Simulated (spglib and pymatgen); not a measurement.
# K(SiPt)₄: one structure

This cell was written in a non-standard basis with a shifted origin.

```yaml
crystal:
  lattice:
    - [-1.33858, -2.84941, -5.54716]
    - [7.18428, 3.16405, 3.01522]
    - [4.61897, 1.51966, 10.85307]
  atoms:
    - { symbol: K, position: [0.88167, 0.93058, 0.47213] }
    - { symbol: Pt, position: [0.47621, 0.43358, 0.09365] }
    - { symbol: Pt, position: [0.47621, 0.77908, 0.59665] }
    - { symbol: Pt, position: [0.47621, 0.08208, 0.94215] }
    - { symbol: Pt, position: [0.47621, 0.42758, 0.44515] }
    - { symbol: Si, position: [0.47639, 0.43128, 0.88298] }
    - { symbol: Si, position: [0.47639, 0.20290, 0.38368] }
    - { symbol: Si, position: [0.47639, 0.42988, 0.65600] }
    - { symbol: Si, position: [0.47639, 0.65826, 0.15530] }
```

### Question
Find the space group, the conventional cell and the occupied Wyckoff positions.

### Answer
Tetragonal, point group 4, Pearson symbol tI18; the primitive cell holds 9 atoms. Sites, in one of the equivalent choices of origin:

Space group I4 (No. 79); a = b = 8.409 Å, c = 4.615 Å, α = β = γ = 90.00°

```json
[
 {"atom": "K", "site": "2a", "symmetry": "4..", "x": "0.0000", "y": "0.0000", "z": "0.7024"},
 {"atom": "Si", "site": "8c", "symmetry": "1", "x": "0.3865", "y": "0.1142", "z": "0.4997"},
 {"atom": "Pt", "site": "8c", "symmetry": "1", "x": "0.1757", "y": "0.3273", "z": "0.4997"}
]
```

Coordinates from mp-1223832 of the Materials Project (computed, not measured). By spglib and pymatgen, symprec 0.01 Å.
